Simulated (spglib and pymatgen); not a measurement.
Er(SiNi)$_{2}$: one structure

A powder of Er(SiNi)₂ is tetragonal.

Simulated powder pattern, Ag Kα, λ = 0.560885 Å (kinematic, ideal powder, no thermal factors, no anomalous dispersion; the 18 strongest lines at most, above 1 %, up to 2θ = 30°):

```tsv
2θ (°)	I/Imax (%)
8.90	49
11.63	7.3
13.11	53
13.48	100
13.62	16
16.48	41
18.76	16
18.95	19
21.12	29
21.44	18
23.39	15
23.62	20
25.07	3.3
25.21	16
26.91	6.9
27.09	25
27.16	8.2
27.43	4.3
```

Problem. Index the lines and give the lattice centring and cell parameters.

Solution. Centring I, a = b = 3.913 Å, c = 9.462 Å, α = β = γ = 90.00°. Lines: 8.90° (101), 11.63° (110), 13.11° (103), 13.48° (112), 13.62° (004), 16.48° (200), 18.76° (211), 18.95° (105), 21.12° (213), 21.44° (204), 23.39° (220), 23.62° (116), 25.07° (301), 25.21° (215), 26.91° (303), 27.09° (312), 27.16° (224), 27.43° (008). The structure behind the pattern has space group I4/mmm (No. 139); the lines alone need not fix it.

Structure: Materials Project mp-4881, relaxed with DFT. (spglib and pymatgen; tolerance 0.01 Å.)
